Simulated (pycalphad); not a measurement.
Source of the numbers: pycalphad with the COST 507 light-alloy database (1999); pressure 1 atm. These are 1990s assessments: newer ones move some temperatures and phases. Amounts are mole fractions of atoms. Diffusion is slow at the low end, where real alloys seldom reach equilibrium.

Task: Give the equilibrium state of Ti-1.632W (wt.%) at 750 K.

Result: hcp, fraction 0.995, with 0.09 W wt.%; bcc, fraction 0.005, with 93.4 W wt.%.

Task: Give the equilibrium state of Ti-1.632W (wt.%) at 1950 K.

Result: bcc, fraction 0.544, with 2.3 W wt.%; liquid, fraction 0.456, with 0.79 W wt.%.
